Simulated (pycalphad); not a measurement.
Source of the numbers: pycalphad with the COST 507 light-alloy database (1999); pressure 1 atm. The database dates from 1999; later assessments differ in places, in temperatures and in the compounds included. Amounts are mole fractions of atoms.

Alloy Ti-4.3Fe (at.%). At 1557 °C the liquid holds 6.13 and the bcc solid 2.05 at.% Fe; the final invariant liquid holds 28.8 at.%.

Task: Use the Scheil equation x_L = x₀ f_L^(k−1) with a constant partition coefficient to estimate the liquid left at the invariant point, and compare with a stepwise Scheil-Gulliver run on the full database.

Result: k = 0.33, so f_L = (28.8/4.3)^(1/(k − 1)) ≈ 0.057. The stepwise run (steps of 4 K), in which k changes along the path, leaves 0.020 at 1076 °C.
